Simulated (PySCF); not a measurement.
Gas-phase reaction: H2Se + 3 O2 → SeO2 + 2 HO2

Method: PySCF energies plus ideal-gas RRHO corrections (1 bar). † marks an energy on the PBE0/def2-TZVP geometry and frequencies; other levels use their own. 6-31G* has spherical d functions here. Open shells (unrestricted): O2 (multiplicity 3), HO2 (multiplicity 2); the rest are closed-shell singlets. Se: all electrons, no relativistic terms.

LDA/def2-TZVP† gives ΔH°(298 K) = -147 kJ.

### Question
What do HF/6-31G*, r2SCAN/def2-TZVP†, PBE0/def2-TZVP give?

### Answer
HF/6-31G*: 200 kJ; r2SCAN/def2-TZVP†: -51 kJ; PBE0/def2-TZVP: -43 kJ. For scale, ΔH°(298 K) is -147 kJ at this level, -68 kJ at ωB97M-V/def2-TZVP†, and runs from -698 to 200 kJ over the 20 levels computed.
